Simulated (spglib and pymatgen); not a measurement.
A powder of La₃Rh₂ is trigonal.

Simulated powder pattern, Cu Kα, λ = 1.54184 Å (kinematic, ideal powder, no thermal factors, no anomalous dispersion; the 18 strongest lines at most, above 1 %, up to 2θ = 90°):

```tsv
2θ (°)	I/Imax (%)
12.52	21
28.40	34
30.96	65
31.07	23
31.23	42
32.28	100
34.71	84
37.14	69
37.27	80
40.45	14
42.36	18
50.03	25
52.54	20
52.84	22
54.34	16
55.95	18
63.75	14
68.83	15
```

Q: Assign Miller indices and find the cell.

A: Centring R, a = b = 8.953 Å, c = 17.186 Å, α = β = 90.00°, γ = 120.00°. Lines: 12.52° (1 0 -1 1), 28.40° (0 1 -1 5), 30.96° (2 1 -3 1)+(3 -1 -2 1), 31.07° (0 2 -2 4), 31.23° (0006), 32.28° (1 2 -3 2)+(3 -2 -1 2), 34.71° (3 0 -3 0), 37.14° (3 -1 -2 4)+(2 1 -3 4), 37.27° (1 1 -2 6)+(2 -1 -1 6), 40.45° (1 2 -3 5)+(3 -2 -1 5), 42.36° (4 -3 -1 1)+(1 3 -4 1), 50.03° (4 -1 -3 5)+(3 1 -4 5), 52.54° (5 -3 -2 2)+(2 3 -5 2), 52.84° (3 -2 -1 8)+(1 2 -3 8), 54.34° (0 4 -4 5), 55.95° (3 2 -5 4)+(5 -2 -3 4), 63.75° (2 4 -6 1)+(6 -4 -2 1), 68.83° (1 1 -2 12)+(2 -1 -1 12). The structure behind the pattern has space group R-3, hexagonal axes (No. 148); the lines alone need not fix it.

The structure is the DFT-relaxed one (GGA, GGA+U or r2SCAN) of Materials Project entry mp-1104495. By spglib and pymatgen, symprec 0.01 Å.
